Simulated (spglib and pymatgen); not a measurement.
```cif
data_Ag2FeO8RbV2
_chemical_formula_sum 'Rb1 V2 Fe1 Ag2 O8'
_space_group_name_H-M_alt 'P-3'
_space_group_IT_number 147
_space_group_name_Hall '-P 3'
_cell_length_a 5.54171
_cell_length_b 5.54171
_cell_length_c 7.57691
_cell_angle_alpha 90.000
_cell_angle_beta 90.000
_cell_angle_gamma 120.000
loop_
_atom_site_label
_atom_site_type_symbol
_atom_site_symmetry_multiplicity
_atom_site_Wyckoff_symbol
_atom_site_fract_x
_atom_site_fract_y
_atom_site_fract_z
_atom_site_occupancy
Rb1 Rb 1 b 0.00000 0.00000 0.50000 1
V1 V 2 d 0.33333 0.66667 0.22950 1
Fe1 Fe 1 a 0.00000 0.00000 0.00000 1
Ag1 Ag 2 d 0.66667 0.33333 0.23400 1
O1 O 2 d 0.33333 0.66667 0.45260 1
O2 O 6 g 0.07650 0.33000 0.15670 1
```

State what symmetry allows for the dielectric, piezoelectric and elastic tensors.


```
Property                                                                                                              Value
------------------------  -------------------------------------------------------------------------------------------------
Point group                                                                                                              -3
Centre of inversion                                                                                                     yes
Chiral (Sohncke) group                                                                                                   no
Spontaneous polarisation                                                                                          forbidden
Dielectric tensor                                                                     2 independent; non-zero ε11, ε22, ε33
Piezoelectric tensor                                                                                               all zero
Elastic tensor            7 independent; non-zero C11, C12, C13, C14, C15, C22, C23, C24, C25, C33, C44, C46, C55, C56, C66
```

(Cartesian frame: a along x, b in the xy plane; Voigt indices.)

Structure: Materials Project mp-1103452, relaxed with DFT. Analysis: spglib and pymatgen, 0.01 Å.
